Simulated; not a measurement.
System: H2B (cation, charge +1), singlet: symmetric bend, bond length relaxed. Scanned: H-B-H angle. Other coordinates (B-H bond length) were minimised at B3LYP/def2-TZVP.

Levels of theory: CCSD(T)/cc-pVDZ = CCSD(T) on RHF/cc-pVDZ, frozen core run with an electronic-structure code; MRCISD+Q/cc-pVDZ = FIC MRCISD+Q on CASSCF(4,6)/cc-pVDZ, frozen core; RHF/cc-pVDZ.

Energies in eV, each method relative to its own lowest point.

| a / ° | CCSD(T)/cc-pVDZ | MRCISD+Q/cc-pVDZ | RHF/cc-pVDZ |
|---|---|---|---|
| 180 | 0.000 | 0.000 | 0.000 |
| 169.59 | 0.036 | 0.037 | 0.039 |
| 159.94 | 0.134 | 0.135 | 0.145 |
| 148.37 | 0.335 | 0.337 | 0.361 |
| 139.13 | 0.564 | 0.567 | 0.607 |
| 131.34 | 0.806 | 0.809 | 0.868 |
| 121.70 | 1.172 | 1.176 | 1.262 |
| 110.23 | 1.710 | 1.714 | 1.842 |
| 98.16 | 2.410 | 2.414 | 2.599 |
| 89.58 | 3.000 | 3.004 | 3.239 |
| 81.81 | 3.606 | 3.610 | 3.900 |
| 70.11 | 4.646 | 4.651 | 5.052 |

The scan ran from 180.0 to 60.0; beyond the range shown the relaxed coordinates jump or full CI changes its symmetry label.
